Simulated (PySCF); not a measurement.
GeH3O4, SMILES [O][Ge]([OH])([OH])[OH] (connectivity only; charge and spin as stated), charge -1, multiplicity 1. Atoms are numbered in the order given.

```xyz
8

O     -1.4040     1.1106     0.2293
Ge    -0.1058     0.0510     0.0337
O     -0.4049    -1.2651    -1.2003
O      1.4693     0.8527    -0.4948
O      0.5760    -0.9137     1.4237
H     -1.2541    -1.0553    -1.6071
H      1.2580     1.7768    -0.6726
H      1.4901    -0.6294     1.5387
```
Charge -1, spin multiplicity 1.

Geometry optimised at B3LYP-D3(BJ)/def2-SVPD. The spin state was assumed, not searched. The isomer is the one that the SMILES or the coordinates give; other isomers of the formula were not compared. One conformer was computed; it need not be the lowest.

Computed with PBE/pcSseg-1 run with PySCF.

GIAO shieldings, no solvent; atoms listed in one row are averaged. δ = σ(ref) − σ: ¹⁷O against H2O (σ = 334.3 ppm); ⁷³Ge against GeH4 (σ = 1614.4 ppm); ¹H against TMS (σ = 31.49 ppm), references at their B3LYP-D3(BJ)/def2-TZVP geometries, non-relativistic.

Question: Estimate the chemical shifts. (The exact figures need the calculation; the answer reports its results.)

Answer: 
```tsv
nucleus	atoms	count	δ (ppm)
¹⁷O	O1	1	163.9
¹⁷O	O3	1	83.7
¹⁷O	O4	1	81.8
¹⁷O	O5	1	64.6
⁷³Ge	Ge2	1	328.0
¹H	H8	1	0.19
¹H	H6	1	-0.33
¹H	H7	1	-0.38
```
